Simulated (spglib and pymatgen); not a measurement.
Space group Pnma (No. 62); a = 7.479 Å, b = 5.415 Å, c = 8.445 Å, α = β = γ = 90.00°

```csv
atom,site,symmetry,x,y,z
Mn,8d,1,0.2316,0.0075,0.3716
Mn,4c,.m.,0.4069,0.2500,0.1188
Sn,4c,.m.,0.1006,0.2500,0.6434
Sn,4c,.m.,0.0577,0.2500,0.0941
```

In the conventional cell, repeated periodically, the Sn atom at (0.1006, 0.2500, 0.6434) of the first cell is replaced by Sc; no atom relaxes.

Task: Give the symmetry of the changed crystal and its independent sites.

Result: Monoclinic, point group m (order 2, from 8), Pearson symbol mP20. Sites in one of the equivalent settings:

Space group Pm (No. 6); a = 7.479 Å, b = 5.415 Å, c = 8.445 Å, α = β = γ = 90.00°

| atom | site | symmetry | x | y | z |
|---|---|---|---|---|---|
| Mn | 2c | 1 | 0.2684 | 0.2575 | 0.8716 |
| Mn | 2c | 1 | 0.7316 | 0.2425 | 0.1284 |
| Mn | 2c | 1 | 0.2316 | 0.2425 | 0.3716 |
| Mn | 2c | 1 | 0.7684 | 0.2575 | 0.6284 |
| Mn | 1b | m | 0.5931 | 0.5000 | 0.8812 |
| Mn | 1a | m | 0.4069 | 0.0000 | 0.1188 |
| Mn | 1a | m | 0.9069 | 0.0000 | 0.3812 |
| Mn | 1b | m | 0.0931 | 0.5000 | 0.6188 |
| Sc | 1a | m | 0.1006 | 0.0000 | 0.6434 |
| Sn | 1b | m | 0.8994 | 0.5000 | 0.3566 |
| Sn | 1b | m | 0.3994 | 0.5000 | 0.1434 |
| Sn | 1a | m | 0.6006 | 0.0000 | 0.8566 |
| Sn | 1b | m | 0.9423 | 0.5000 | 0.9059 |
| Sn | 1a | m | 0.0577 | 0.0000 | 0.0941 |
| Sn | 1a | m | 0.5577 | 0.0000 | 0.4059 |
| Sn | 1b | m | 0.4423 | 0.5000 | 0.5941 |

Structure: Materials Project mp-600428, relaxed with DFT. By spglib and pymatgen, symprec 0.01 Å.
